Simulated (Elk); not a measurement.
A self-consistent single point of BiO₂ (Fm-3m, 3 atoms in the cell) with Elk.

Method: Elk with PBEsol, all-electron FP-LAPW, Elk's shipped species files, APW+lo basis with extra local orbitals.

```xyz
3
Lattice="0.0000 2.7557 2.7557 2.7557 0.0000 2.7557 2.7557 2.7557 0.0000" Properties=species:S:1:pos:R:3 pbc="T T T"
Bi     0.0000     0.0000     0.0000
O      4.1335     4.1335     4.1335
O      1.3778     1.3778     1.3778
```

Reference input (self-consistent single point, DFT, PBEsol, all-electron FP-LAPW, Elk's shipped species files, APW+lo basis with extra local orbitals): xctype = 22; rgkmax = 8; stype = 1; swidth = 0.00999582 Ha; ngridk = 8 8 8; vkloff = 0.5 0.5 0.5; tforce = true; gmaxvr = 18 1/bohr; lmaxapw = 10; lmaxo = 8; nxlo = 2; lorbcnd = true. This run's input differs from it in these lines:

```diff
@@ -13,3 +13,3 @@
 gmaxvr
-  18.0
+  8.2
```

Output (repeated stretches shortened):

```
│ Self-consistent loop started │
│ Loop number : 1 │
 total energy                :     -21724.0584299
│ Loop number : 2 │
 total energy                :     -21724.3892399
RMS change in Kohn-Sham potential (target) :   0.7974430523     (  0.1000000000E-05)
Absolute change in total energy (target)   :   0.3308100147     (  0.1000000000E-03)
│ Loop number : 3 │
 total energy                :     -21724.0968621
RMS change in Kohn-Sham potential (target) :   0.7796626654     (  0.1000000000E-05)
Absolute change in total energy (target)   :   0.2096752628     (  0.1000000000E-03)
│ Loop number : 4 │
   [... lines left out ...]
Absolute change in total energy (target)   :   0.3244819061E-02 (  0.1000000000E-03)
│ Loop number : 16 │
 total energy                :     -21725.8537310
RMS change in Kohn-Sham potential (target) :   0.2424069589E-05 (  0.1000000000E-05)
Absolute change in total energy (target)   :   0.1569387183E-02 (  0.1000000000E-03)
│ Loop number : 17 │
 total energy                :     -21725.8533662
RMS change in Kohn-Sham potential (target) :   0.7517477762E-06 (  0.1000000000E-05)
Absolute change in total energy (target)   :   0.2752820728E-04 (  0.1000000000E-03)
Convergence targets achieved

│ Loop number : 18 │

Energies :
 Fermi                       :     0.232050792865
 total energy                :     -21725.8532059

Density of states at Fermi energy :    60.54306689
 (states/Hartree/unit cell)

Estimated indirect band gap :   0.2002668754E-02
 from k-point     24 to k-point     46
Estimated direct band gap   :   0.2911435146E-01
 at k-point     46

Charges :
 core                        :    72.00000000
 valence                     :    27.00000000
 interstitial                :    4.162545848
 muffin-tins (core leakage)
  species :    1 (Bi)
   atom    1                 :    80.42537284     (  0.2038910042E-02)
  species :    2 (O)
   atom    1                 :    7.206040657     (  0.5939067460E-07)
   atom    2                 :    7.206040657     (  0.5939067460E-07)
   [... lines left out ...]
   total force               :    -0.00000000   -0.00000000    0.00000000
   total magnitude           :     0.00000000
  atom :    2
   Hellmann-Feynman          :    -0.00000000    0.00000000    0.00000000
   IBS                       :     0.00000000   -0.00000000   -0.00000000
   total force               :     0.00000000    0.00000000   -0.00000000
   total magnitude           :     0.00000000
```

The run converged in 18 iterations. The count includes the last loop, which Elk runs after its targets are met. Against the reference run the total energy falls by 26.1 meV/atom.

The starting cell comes from a database of computed structures (which also holds hypothetical and non-ambient phases and stackings), without a prior relaxation at this level. Spin-orbit coupling is off. Values depend on the basis (sphere radii, cutoffs, local orbitals), which need not be converged. The run gives no clean gap (levels at the Fermi energy touch, overlap or are partly filled at this smearing), which alone does not show that the compound is a metal. The log's line on a gap gives a spacing of levels on this mesh, which the program prints for metals too.

Cost on one core of a shared machine: roughly 3 min.
